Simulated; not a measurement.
## KBaBr2F (perovskite-derived) (P4/mmm): a band-gap study from PBE to G0W0 at the band limit

Wanted: the gap of KBaBr2F (perovskite-derived) (P4/mmm) by functionals, hybrids and G0W0, carried to the basis limit, with what remains uncertain.

Calculated with an electronic-structure code; density functionals, hybrids, G0W0, plane waves, PAW.

Report form: the programs' logs are mostly left out.

## 1. The starting structure

It takes space group P4/mmm (No. 123, tetragonal). The conventional cell has a = 5.225 Å, b = 5.225 Å, c = 5.225 Å, α = 90.00°, β = 90.00°, γ = 90.00°. K has 8 Br at 3.69 Å and 4 F at 3.69 Å nearest. Nearest to Ba lie 4 Br at 2.61 Å and 2 F at 2.61 Å. Br has 2 Ba at 2.61 Å and 4 K at 3.69 Å nearest. F has 2 Ba at 2.61 Å nearest. It derives from KBaF3. Farther neighbours and most contacts between anions are not listed.

The start is a generated structure, not a measured one. Spin-orbit coupling is left out unless a step names it. The default PAW set here is soft_2. Its files were made with PBE.

## 2. Relaxing the structure

A relaxation at this level of theory: leftover forces would pass straight into the levels.

This step: DFT, PBE, plane waves, PAW.

File input.yaml:

```yaml
crystal:
  lattice:
    - [5.2248640284, 0.0, 0.0]
    - [0.0, 5.2248640284, 0.0]
    - [0.0, 0.0, 5.2248640284]
  atoms:
    - { symbol: K, position: [0.0, 0.0, 0.0] }
    - { symbol: Ba, position: [0.5, 0.5, 0.5] }
    - { symbol: Br, position: [0.0, 0.5, 0.5] }
    - { symbol: F, position: [0.5, 0.5, 0.0] }
    - { symbol: Br, position: [0.5, 0.0, 0.5] }
kpoints:
  mp_grid: { grid: [4, 4, 4] }
hamiltonian:
  xc: pbe
scf:
  occupations: { method: fermi_dirac, width: 0.02 }
relax:
  f_tol: 0.01
  max_steps: 100
  cell: {}
```

On the command line:

```console
> dft run input.yaml --threads 4 --pin off --max-ram 17510MiB --backend cpu --events-out ev --progress --plain --runs-dir out
```

It took 17 s on 4 threads of Arm Neoverse V1, shared host; peak memory 0.56 GiB.

The steps of the relaxation:

| step | energy less that of the first step (eV) | largest force component (eV/Å) | pressure (GPa) | volume (Å³) |
| --- | --- | --- | --- | --- |
| 1 | 0.0000 | 0.0000 | 19.00 | 142.63 |
| 2 | -1.9856 | 0.0000 | 10.41 | 156.42 |
| 3 | -3.1458 | 0.0000 | 5.09 | 168.65 |
| 4 | -3.7116 | 0.0000 | 1.94 | 177.98 |
| 5 | -3.8072 | 0.0000 | 0.44 | 184.02 |
| 6 | -3.8095 | 0.0000 | 0.01 | 186.20 |
| 7* | -4.0773 | 0.0000 | 1.67 | 186.20 |
| 8 | -4.1528 | 0.0000 | 0.68 | 194.38 |
| 9 | -4.1628 | 0.0000 | -0.20 | 203.61 |
| 10 | -4.1660 | 0.0000 | -0.01 | 201.53 |
| 11* | -4.1773 | 0.0000 | 0.02 | 201.53 |

Relaxation steps marked * repeat the geometry before them on a plane-wave basis chosen anew for their cell, so energy and pressure can jump there.

The run keeps the 16 symmetry operations that it works with, so distortions that break them were not tested.

| cell as run | before | after | change |
| --- | --- | --- | --- |
| a (Å) | 5.225 | 6.412 | +22.7 % |
| b (Å) | 5.225 | 6.412 | +22.7 % |
| c (Å) | 5.225 | 4.902 | -6.2 % |
| volume (Å³/atom) | 28.53 | 40.31 | +41.3 % |

The relaxed structure:

```xyz
5
Lattice="6.4119 0.0000 0.0000 0.0000 6.4119 0.0000 0.0000 0.0000 4.9019" Properties=species:S:1:pos:R:3 pbc="T T T"
K     0.0000    0.0000    0.0000
Ba    3.2060    3.2060    2.4509
Br    0.0000    3.2060    2.4509
F     3.2060    3.2060    0.0000
Br    3.2060    0.0000    2.4509
```

## 3. PBE bands

The cheap functional maps the bands first; the places of the edges decide which points the dearer methods must see.

File input.yaml:

```yaml
crystal:
  lattice:
    - [6.4119189133, 0.0, 0.0]
    - [0.0, 6.4119189133, 0.0]
    - [0.0, 0.0, 4.9018943281]
  atoms:
    - { symbol: K, position: [0.0, 0.0, 0.0] }
    - { symbol: Ba, position: [0.5, 0.5, 0.5] }
    - { symbol: Br, position: [0.0, 0.5, 0.5] }
    - { symbol: F, position: [0.5, 0.5, 0.0] }
    - { symbol: Br, position: [0.5, 0.0, 0.5] }
kpoints:
  mp_grid: { grid: [4, 4, 6] }
  band_path:
    path:
      - [[0.0, 0.0, 0.0], [0.0, 0.5, 0.0], [0.5, 0.5, 0.0], [0.0, 0.0, 0.0], [0.0, 0.0, 0.5], [0.0, 0.5, 0.5], [0.5, 0.5, 0.5], [0.0, 0.0, 0.5]]
      - [[0.0, 0.5, 0.0], [0.0, 0.5, 0.5]]
      - [[0.5, 0.5, 0.0], [0.5, 0.5, 0.5]]
    npoints: 10
hamiltonian:
  xc: pbe
scf:
  occupations: { method: fermi_dirac, width: 0.02 }
  n_extra_bands: 5
output:
  eigenvalues: true
  forces: true
  stress: true
  write_density: true
  write_potential: true
  elf: true
  volumetric_format: npy
```

Run time: 6 s. Hardware: 4 threads; peak memory 0.61 GiB; 23 s of CPU time.

Numbers from this step:

```yaml
pressure: 0.01941 GPa
filled_bands: 20
gap: 3.832 eV
valence_top_at: A
conduction_bottom_at: Γ
least_direct_gap: 3.836 eV
```

The gap is indirect, with the least direct gap 0.004 eV higher.

Electronic bands along the path, in eV, zero at the top of the highest nominally filled band:

| point | band 17 | band 18 | band 19 | band 20 | band 21 | band 22 | band 23 | band 24 |
| --- | --- | --- | --- | --- | --- | --- | --- | --- |
| Γ | -0.12 | -0.09 | -0.09 | 0.00 | 3.83 | 5.33 | 6.20 | 6.64 |
| halfway | -0.45 | -0.14 | -0.13 | -0.04 | 4.28 | 5.73 | 6.29 | 6.70 |
| X | -0.46 | -0.18 | -0.14 | -0.08 | 4.99 | 5.75 | 6.35 | 6.82 |
| halfway | -0.46 | -0.19 | -0.14 | -0.11 | 5.32 | 6.03 | 6.56 | 6.99 |
| M | -0.46 | -0.15 | -0.15 | -0.05 | 6.14 | 6.23 | 6.23 | 7.20 |
| halfway | -0.46 | -0.23 | -0.13 | -0.08 | 4.66 | 6.07 | 6.57 | 6.64 |
| Γ | -0.12 | -0.09 | -0.09 | 0.00 | 3.83 | 5.33 | 6.20 | 6.64 |
| halfway | -0.40 | -0.21 | -0.07 | -0.07 | 4.50 | 5.51 | 6.52 | 6.52 |
| Z | -0.51 | -0.39 | -0.06 | -0.06 | 5.58 | 5.73 | 6.41 | 6.41 |
| halfway | -0.51 | -0.38 | -0.38 | -0.11 | 5.97 | 6.09 | 6.16 | 6.44 |
| R | -0.47 | -0.45 | -0.38 | -0.15 | 6.00 | 6.47 | 6.56 | 6.73 |
| halfway | -0.58 | -0.40 | -0.36 | -0.14 | 5.76 | 6.52 | 6.58 | 6.84 |
| A | -0.89 | -0.34 | -0.34 | 0.00 | 5.55 | 6.55 | 6.74 | 6.74 |
| halfway | -0.56 | -0.48 | -0.36 | -0.20 | 5.94 | 6.08 | 6.58 | 6.65 |
| Z | -0.51 | -0.39 | -0.06 | -0.06 | 5.58 | 5.73 | 6.41 | 6.41 |
| jump to X | -0.46 | -0.18 | -0.14 | -0.08 | 4.99 | 5.75 | 6.35 | 6.82 |
| halfway | -0.52 | -0.29 | -0.26 | -0.17 | 5.45 | 6.23 | 6.44 | 6.59 |
| R | -0.47 | -0.45 | -0.38 | -0.15 | 6.00 | 6.47 | 6.56 | 6.73 |
| jump to M | -0.46 | -0.15 | -0.15 | -0.05 | 6.14 | 6.23 | 6.23 | 7.20 |
| halfway | -0.90 | -0.25 | -0.25 | -0.03 | 5.91 | 6.56 | 6.56 | 6.88 |
| A | -0.89 | -0.34 | -0.34 | 0.00 | 5.55 | 6.55 | 6.74 | 6.74 |

ELF in the ac plane at fractional y = 0.500, with atoms of Ba and Br and F within 0.2 Å of it. It is the smooth field of the valence electrons, not physical close to the nuclei.

Ten even steps from '0' (0.01) to '9' (0.87), each cell a mean:
```
000002688898400000
442000367874100134
876300012211001478
998510357764103799
899721799899414999
159823983169615982
049823981049715981
489822896589615996
999611589997303899
987400123331002689
664100134542000256
210001589987300011
000002697688410000
```
Columns run along a (6.4 Å), rows up along c (4.9 Å). Atoms in or near the plane, at fractional coordinates: Ba at (0.50, 0.50), Br at (0.00, 0.50), F at (0.50, 0.00).

Valence density in the ac plane at fractional y = 0.500, with atoms of Ba and Br and F within 0.2 Å of it. It is the smooth field of the valence electrons, not physical close to the nuclei.

Ten steps, logarithmic in the rise over the least value, from '0' (0 e/Å³) to '9' (11 e/Å³), each cell a mean:
```
000000258973100000
000000135542000000
111000122321000011
332100134432101123
543211345554211345
454312454455312354
244322454355312454
454211355554212345
443111244543101234
221000123321000122
100000123431000001
000000147763100000
000000269984100000
```
Columns run along a (6.4 Å), rows up along c (4.9 Å). Atoms in or near the plane, at fractional coordinates: Ba at (0.50, 0.50), Br at (0.00, 0.50), F at (0.50, 0.00).

## 4. PBE+SOC

The many-body steps leave out spin-orbit coupling, so its effect is taken from a two-component run, with twice the bands.

This step: DFT, PBE with spin-orbit coupling, plane waves, PAW.

input.yaml, the sections that differ from step 3:

```yaml
kpoints:
  mp_grid: { grid: [4, 4, 6] }
  band_path:
    path:
      - [0.0, 0.0, 0.0]
      - [0.0, 0.5, 0.0]
      - [0.5, 0.5, 0.0]
      - [0.0, 0.0, 0.5]
      - [0.0, 0.5, 0.5]
      - [0.5, 0.5, 0.5]
    npoints: 1
scf:
  occupations: { method: fixed }
  n_extra_bands: 10
magnetization:
  noncollinear: true
  spin_orbit: true
output:
  eigenvalues: true
  forces: true
  stress: true
# crystal, hamiltonian: as in step 3
```

The job ended after 27 s (4 threads; peak memory 1.1 GiB).

Numbers from this step:

```yaml
pressure: 0.01619 GPa
gap: 3.712 eV
valence_top_at: Γ
conduction_bottom_at: Γ
least_direct_gap: 3.712 eV
```

The gap stands −0.12 eV against PBE, and the valence top moves to Γ.

## 5. HSE06

HSE06 mixes in a quarter of exact exchange at short range. Exchange couples all pairs of k points, which makes a full band path dear, so levels are read on the mesh and at chosen points.

This step: DFT, HSE06, plane waves, PAW.

Edit input.yaml of step 4 so:

```diff
@@ -12,3 +12,3 @@
 kpoints:
-  mp_grid: { grid: [4, 4, 6] }
+  mp_grid: { grid: [2, 2, 4] }
   band_path:
@@ -23,12 +23,7 @@
 hamiltonian:
-  xc: pbe
+  xc: hse06
 scf:
   occupations: { method: fixed }
-  n_extra_bands: 10
-magnetization:
-  noncollinear: true
-  spin_orbit: true
+  n_extra_bands: 5
 output:
   eigenvalues: true
-  forces: true
-  stress: true
```

Wall time 41 s (4 threads); peak memory 2.4 GiB.

This step gave:

```yaml
gap: 4.933 eV
valence_top_at: A
conduction_bottom_at: Γ
least_direct_gap: 4.965 eV
```

The gap stands +1.10 eV against PBE.

## 6. G0W0, 2×2×4 mesh, 152 empty bands, screening to 48 eV

G0W0 replaces the xc potential by the self-energy, built once from these orbitals. Only a window of levels is corrected, while the sums run over the empty bands that the input names.

This step: G0W0 on PBE, plane waves, PAW.

File input.yaml:

```yaml
crystal:
  lattice:
    - [6.4119189133, 0.0, 0.0]
    - [0.0, 6.4119189133, 0.0]
    - [0.0, 0.0, 4.9018943281]
  atoms:
    - { symbol: K, position: [0.0, 0.0, 0.0] }
    - { symbol: Ba, position: [0.5, 0.5, 0.5] }
    - { symbol: Br, position: [0.0, 0.5, 0.5] }
    - { symbol: F, position: [0.5, 0.5, 0.0] }
    - { symbol: Br, position: [0.5, 0.0, 0.5] }
kpoints:
  mp_grid: { grid: [2, 2, 4] }
hamiltonian:
  xc: pbe
scf:
  occupations: { method: fixed }
gw:
  n_empty_bands: 152
  ecut_chi: 48
  qp_bands: [v2, c2]
  qp_kpoints: band_edges
  screening: { model: contour_deformation }
```

It took 19 s on 4 threads; peak memory 0.76 GiB.

This step gave:

```
bands summed                                 : 172
RPA ε∞ on this mesh (eigenvalues)            : 2.140, 2.500, 2.500
plane waves in the screening matrix          : 161
G0W0 gap on the mesh                         : 5.879 eV
k of the valence top                         : -0.5, -0.5, -0.5
k of the conduction bottom                   : 0, 0, 0
starting gap on the mesh                     : 3.822 eV
least direct G0W0 gap on the computed points : 5.932 eV
```

The gap on the mesh goes from 3.82 eV to 5.88 eV, a correction of +2.06 eV. Between the two edge states, bare exchange in place of the xc potential would open the gap by 7.17 eV, and correlation takes back 5.11 eV.

## 7. G0W0, 2×2×4 mesh, 601 empty bands, screening to 120 eV

Another rung: the empty bands reach about as high as the screening cutoff, so the two stay in balance.

Edit input.yaml of step 6 so:

```diff
@@ -18,4 +18,4 @@
 gw:
-  n_empty_bands: 152
-  ecut_chi: 48
+  n_empty_bands: 601
+  ecut_chi: 120.0
   qp_bands: [v2, c2]
```

It took 3.5 min on 4 threads; peak memory 3 GiB.

Numbers from this step:

```yaml
bands_summed: 621
rpa_eps_infinity_on_this_mesh_eigenvalues: 2.135, 2.490, 2.490
plane_waves_in_the_screening_matrix: 613
q_points_in_the_mesh: 16
g0w0_gap_on_the_mesh: 6.230 eV
k_of_the_valence_top: -0.5, -0.5, -0.5
k_of_the_conduction_bottom: 0, 0, 0
starting_gap_on_the_mesh: 3.822 eV
z_at_the_valence_top: 0.7910
z_at_the_conduction_bottom: 0.8612
least_direct_g0w0_gap_on_the_computed_points: 6.279 eV
```

Against the run with 2×2×4 mesh, 152 empty bands, screening to 48 eV, the gap moves by +0.35 eV.

Limits: finite bands, cutoff and mesh; no spin-orbit coupling; coarse k mesh. v1 is the top filled band, c1 the lowest empty one. Levels before and after the correction, in eV, zero at the valence-band top of each column:

|  | conduction bottom | valence top |
| --- | --- | --- |
| Kohn-Sham | 3.82 | 0.00 |
| G0W0 | 6.23 | 0.00 |

|  | level | occupation | energy (eV) |
| --- | --- | --- | --- |
| Kohn-Sham | Γ v2 | 2 | -0.087 |
| Kohn-Sham | Γ v1 | 2 | -0.005 |
| Kohn-Sham | Γ c1 | 0 | 3.822 |
| Kohn-Sham | Γ c2 | 0 | 5.311 |
| Kohn-Sham | (-0.5 -0.5 -0.5) v2 | 2 | -0.344 |
| Kohn-Sham | (-0.5 -0.5 -0.5) v1 | 2 | 0.000 |
| Kohn-Sham | (-0.5 -0.5 -0.5) c1 | 0 | 5.536 |
| Kohn-Sham | (-0.5 -0.5 -0.5) c2 | 0 | 6.539 |
| G0W0 | Γ v2 | 2 | -0.095 |
| G0W0 | Γ v1 | 2 | -0.049 |
| G0W0 | Γ c1 | 0 | 6.230 |
| G0W0 | Γ c2 | 0 | 8.049 |
| G0W0 | (-0.5 -0.5 -0.5) v2 | 2 | -0.411 |
| G0W0 | (-0.5 -0.5 -0.5) v1 | 2 | 0.000 |
| G0W0 | (-0.5 -0.5 -0.5) c1 | 0 | 8.059 |
| G0W0 | (-0.5 -0.5 -0.5) c2 | 0 | 9.272 |

The parts of the quasiparticle energy at the two band edges (eV; QP = start + Σx + Σc − Vxc):

| run | edge | start | Σx | Σc | Vxc | Z | QP |
| --- | --- | --- | --- | --- | --- | --- | --- |
| 172 bands | valence top | 0.60 | -19.15 | 2.44 | -15.31 | 0.80 | -0.80 |
| 172 bands | conduction bottom | 4.42 | -3.13 | -2.67 | -6.46 | 0.86 | 5.08 |
| 621 bands | valence top | 0.60 | -19.15 | 2.03 | -15.31 | 0.79 | -1.21 |
| 621 bands | conduction bottom | 4.42 | -3.13 | -2.73 | -6.46 | 0.86 | 5.02 |

## 8. The ladder

Times are wall times on 4 threads of Arm Neoverse V1, shared host, good to a factor of about two. G0W0 rows are gaps on the mesh, lowered by the amount that the mesh misses the start's edges, a rough step that assumes the same correction there.

| level | gap (eV) | least direct gap (eV) | time |
| --- | --- | --- | --- |
| PBE | 3.83 | 3.84 | 6 s |
| PBE+SOC | 3.71 | 3.71 | 27 s |
| HSE06 | 4.93 | 4.97 | 41 s |
| G0W0@PBE (152 empty bands) | 5.88 | - | 19 s |
| G0W0@PBE (601 empty bands) | 6.23 | - | 3.5 min |

## 9. Adding up the best estimate

| term | eV | running total (eV) |
| --- | --- | --- |
| G0W0 on the mesh, top rung | 6.230 | 6.230 |
| to the limit, by a line in one over the bands through the two top rungs | +0.135 | 6.365 |
| spin-orbit change, from PBE | −0.120 | 6.245 |

## 10. What came out

| Item | Value |
| --- | --- |
| PBE gap | 3.83 eV, indirect (only 4 meV under the direct gap) |
| HSE06 | 4.93 eV |
| G0W0, top rung on the mesh | 6.23 eV |
| best estimate, G0W0@PBE with spin-orbit change | 6.25 eV |
| GW settings of the top rung | 2×2×4 mesh, 601 empty bands, screening to 120 eV |
| known limits | one-shot GW, static lattice; one k mesh, untested; coarse k mesh |

What this shows: The best estimate for G0W0@PBE is 6.25 eV, direct by PBE+SOC, against 3.71 eV at the start (both with spin-orbit coupling). The limit rests on the two highest rungs, unchecked by another pair. Among the functionals HSE06 comes nearest: −1.43 eV from the estimate without its spin-orbit term (6.36 eV). The coupling also moves a band edge to another k point, so its change of the gap does not carry over to G0W0 exactly. All runs took 5.4 min, 72 % of it in G0W0. The 2×2×4 mesh is coarse for this cell (its supercell is 13 Å along the shortest edge). The RPA ε∞ on it, from the PBE start, is 2.13 and 2.49; such meshes misread the long-range screening, most where the gap is narrow.

[Paths, hosts, dates, memory and timing lines, banners, echoed tables and standing remarks are left out of the program output.]

[Logs are printed without paths, hosts, clocks, repeated set-up lines and the standing remarks that a program may print on its own settings, such as how far it seeks lower states.]

[Runs of the session that timed out or met a known fault of the program may be left out.]

[Cells called generated may have been cut or substituted from an entry of the Crystallography Open Database or the Materials Project.]

[Hosts, paths, dates, database ids (printed as entryN), source tags and the programs' standing remarks are cut or masked in the printed files.]
